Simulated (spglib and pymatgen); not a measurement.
## Li2MnF6 in P-31m

Space group P-31m (No. 162); a = 4.9300 Å, b = 4.9300 Å, c = 4.4357 Å, α = 90.00°, β = 90.00°, γ = 120.00°

| atom | site | symmetry | x | y | z |
|---|---|---|---|---|---|
| Li | 2d | 3.2 | 0.3333 | 0.6667 | 0.5000 |
| Mn | 1a | -3.m | 0.0000 | 0.0000 | 0.0000 |
| F | 6k | ..m | 0.3079 | 0.3079 | 0.2403 |

Task: Do the factor-group analysis of the Γ-point phonons.

Result: Point group -3m, 9 atoms in the primitive cell, 27 modes. Γ = 2A1g + 2A2g + 4Eg + A1u + 4A2u + 5Eu. Acoustic: A2u + Eu. IR active: 3A2u + 4Eu. Raman active: 2A1g + 4Eg. Silent: 2A2g + A1u. (Labels as in phonopy's character tables, standard setting.)

Task: State what symmetry allows for the dielectric, piezoelectric and elastic tensors.

Result: 
| Item | Value |
|---|---|
| Point group | -3m |
| Centre of inversion | yes |
| Chiral (Sohncke) group | no |
| Spontaneous polarisation | forbidden |
| Dielectric tensor | 2 independent; non-zero ε11, ε22, ε33 |
| Piezoelectric tensor | all zero |
| Elastic tensor | 6 independent; non-zero C11, C12, C13, C15, C22, C23, C25, C33, C44, C46, C55, C66 |

(Cartesian frame: a along x, b in the xy plane; Voigt indices.)

Coordinates from mp-752557 of the Materials Project (computed, not measured). By spglib and pymatgen, symprec 0.01 Å.
